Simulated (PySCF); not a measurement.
[Zr(OH)4] (charge 0, multiplicity 1)

The numbers are results of TPSSh-D3(BJ)/def2-TZVP // r2SCAN-D4/def2-SVP (PySCF), not measurements.

```
Item                                                                                    Value
------------------------------------------------------------  -------------------------------
HOMO                                                                                 -7.52 eV
dipole moment                                                                          0.00 D
LUMO                                                                                 -0.19 eV
HOMO–LUMO gap                                                                         7.34 eV
mean distance from the central atom to its bonded neighbours                         193.3 pm
coordination number                                                                         4
charge on the central atom (Mulliken)                                                  1.85 e
total energy                                                                     -350.7479 Ha
cost                                                          around 2.6 core-minutes (rough)
```

Bond lengths (Å): Zr1–O2 1.933, Zr1–O4 1.933, Zr1–O6 1.933, Zr1–O8 1.933, O2–H3 0.957, O4–H5 0.957, O6–H7 0.957, O8–H9 0.957. Bond angles (°): O2–Zr1–O4 109.5, O2–Zr1–O6 109.5, O2–Zr1–O8 109.5, O4–Zr1–O6 109.5, O4–Zr1–O8 109.5, O6–Zr1–O8 109.5, Zr1–O2–H3 179.8, Zr1–O4–H5 179.9, Zr1–O6–H7 179.7, Zr1–O8–H9 179.8.
